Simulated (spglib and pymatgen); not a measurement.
Space group C222₁ (No. 20); a = 9.3088 Å, b = 11.7540 Å, c = 11.5158 Å, α = 90.00°, β = 90.00°, γ = 90.00°

```csv
atom,site,symmetry,x,y,z
Cd,4b,.2.,0.0000,0.5778,0.2500
Te,4a,2..,0.6748,0.0000,0.0000
Pb,8c,1,0.2087,0.2860,0.2398
Pb,4b,.2.,0.0000,0.0083,0.2500
Pb,8c,1,0.0054,0.2200,0.5151
Pb,4a,2..,0.2988,0.0000,0.0000
O,8c,1,0.0183,0.4382,0.1024
O,8c,1,0.3496,0.1717,0.1279
O,8c,1,0.3177,0.4307,0.1051
O,8c,1,0.3300,0.1406,0.4071
O,8c,1,0.1278,0.1195,0.8493
```

Primitive lattice vectors (Å):
```
 4.6544  -5.8770   0.0000
 4.6544   5.8770   0.0000
 0.0000   0.0000  11.5158
```

Problem. Give the reciprocal lattice vectors (with 2π) and the volume of the Brillouin zone.

Solution. rows in 1/Å:
```
 0.6750  -0.5346   0.0000
 0.6750   0.5346   0.0000
 0.0000   0.0000   0.5456
```

Zone volume 0.3937 Å⁻³.

Problem. Reduce the Γ-centred 3×3×2 Monkhorst–Pack mesh by symmetry and time reversal: how many points are left?

Solution. 8 of 18.

Structure: Materials Project mp-1203009, relaxed with DFT. Worked out with spglib and pymatgen to 0.01 Å.
